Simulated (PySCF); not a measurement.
Gas-phase reaction: BH₂F + 2 F ⇌ BF₃ + 2 H

Computed with PySCF and rigid-rotor harmonic-oscillator thermochemistry at 1 bar. † marks an energy on the PBE0/def2-TZVP geometry and frequencies; other levels use their own. CCSD(T) freezes the core. 6-31G* has spherical d functions here. Open shells (unrestricted): F (multiplicity 2, electronic degeneracy 6), H (multiplicity 2); the rest are closed-shell singlets. Spin-orbit splitting is ignored; it lowers the true energy and changes the entropy of F. B3LYP is the form with VWN-RPA correlation. BH₂F: computed as isolated molecules; such fragments, hydroxides, amides, oligomers or adducts are transient or little studied in the gas. CCSD(T) isn't extrapolated to the basis-set limit; its ΔH°(298 K) is -529.7 kJ in def2-SVP and -531.1 kJ in def2-TZVPP. The harmonic model lacks anharmonicity and excited electronic states, which grow with temperature; levels with a mode under 35 cm⁻¹ are left out.

ΔH° and ΔS° at 298 K: B3LYP/6-31G* -538 kJ, -59 J/K; CCSD(T)/def2-SVP† -530 kJ, -59 J/K; CCSD(T)/def2-TZVPP† -531 kJ, -59 J/K; M06-2X/def2-TZVP† -561 kJ, -59 J/K.

Q: With the heat capacities included, give log10 K (1 bar) at 600, 1200, 1600, 1800, 2000 K from B3LYP/6-31G*, CCSD(T)/def2-SVP†, CCSD(T)/def2-TZVPP†, M06-2X/def2-TZVP†.

A: 
```tsv
T (K)	B3LYP/6-31G*	CCSD(T)/def2-SVP†	CCSD(T)/def2-TZVPP†	M06-2X/def2-TZVP†
600	43.9	43.2	43.3	45.9
1200	20.8	20.4	20.5	21.8
1600	15.1	14.8	14.8	15.8
1800	13.2	12.9	13.0	13.8
2000	11.7	11.4	11.5	12.2
```
